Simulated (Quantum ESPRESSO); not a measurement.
Field gradients of SiO₂ from PBE PAW (JTH datasets; density from pw.x of a modified build of Quantum ESPRESSO, gradients reconstructed from it by a script). The input of pw.x:

```
&CONTROL
  calculation = 'scf'
  prefix = 'x'
  pseudo_dir = './pseudo'
  outdir = './out'
  tprnfor = .true.
/
&SYSTEM
  ibrav = 0
  nat = 6
  ntyp = 2
  ecutwfc = 45
  ecutrho = 180
  occupations = 'fixed'
  nbnd = 20
/
&ELECTRONS
  conv_thr = 1e-11
/
ATOMIC_SPECIES
Si 28.085 Si.GGA_PBE-JTH.UPF
O 15.999 O.GGA_PBE-JTH.UPF
CELL_PARAMETERS angstrom
   -2.477290000000     2.477290000000     3.655670000000
    2.477290000000    -2.477290000000     3.655670000000
    2.477290000000     2.477290000000    -3.655670000000
ATOMIC_POSITIONS crystal
Si     0.000000000000     0.000000000000     0.000000000000
Si     0.750000000000     0.250000000000     0.500000000000
O      0.375000000000     0.229863338204     0.354863338204
O      0.770136661796     0.125000000000     0.145136661796
O      0.875000000000     0.020136661796     0.645136661796
O      0.979863338204     0.625000000000     0.854863338204
K_POINTS automatic
6 6 6 0 0 0
```
The cell was made here from a computed Materials Project entry: O3 and its equivalents moved by 0.04 Å along (1.00, 0.00, 0.00), space group kept. The parent is SiO2 in I-42d; whether this form has been observed was not checked. Stability against distortions was not tested.

Vzz is the sum of three terms, each taken along its main axis: the smooth valence density, the ions (nucleus and frozen core) with the augmentation charges of all other spheres, and the all-electron minus smooth density in the atom's own sphere. The split hangs on the datasets.  Cores are frozen. Against all-electron runs on small test molecules, this scheme's |Vzz| missed by −2 to +6 % on O.

```json
[
 {"site": "O (atoms 3, 4, 5, 6)", "smooth valence density": "-0.405", "ions and other spheres": "0.649", "own sphere": "[?]", "Vzz (a.u.)": "[?]"}
]
```

Question: What belongs in the gaps?

Answer: 
- O (atoms 3, 4, 5, 6), own sphere: 0.700
- O (atoms 3, 4, 5, 6), Vzz (a.u.): 0.943
